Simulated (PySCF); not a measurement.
Gas-phase reaction: 2 C3H8 + 2 CO ⇌ 2 CH3CHO (ethanal) + C4H8 (isobutene)

Method: PySCF energies plus ideal-gas RRHO corrections (1 bar). 'Table' is the NASA 1993 thermochemical table (part measured, part estimated). † marks an energy on the PBE0/def2-TZVP geometry and frequencies. CCSD(T) freezes the core. All species are closed-shell singlets. CCSD(T) isn't extrapolated to the basis-set limit. The harmonic model lacks anharmonicity and excited electronic states, which grow with temperature; levels with a mode under 35 cm⁻¹ are left out. Internal rotation in C3H8, CH3CHO (ethanal), C4H8 (isobutene) is treated as a harmonic vibration of one conformer, which makes the entropy rough.

log10 K (1 bar standard state):

| T (K) | table | BLYP/def2-TZVP† | CCSD(T)/def2-SVP† | M06-2X/def2-TZVP† | PBE/def2-TZVP† | LDA/def2-TZVP† |
|---|---|---|---|---|---|---|
| 500 | -14.5 | -11.6 | -18.6 | -14.5 | -7.9 | -1.0 |
| 600 | -13.1 | -10.7 | -16.5 | -13.1 | -7.6 | -1.8 |
| 1200 | -9.6 | -8.3 | -11.2 | -9.5 | -6.7 | -3.9 |
| 1600 | -8.7 | -7.6 | -9.8 | -8.5 | -6.5 | -4.3 |
| 2500 | -7.7 | -6.8 | -8.2 | -7.4 | -6.1 | -4.7 |
Ten kJ in ΔG° is worth 1.04 decades in K at 500 K and 0.21 at 2500 K.
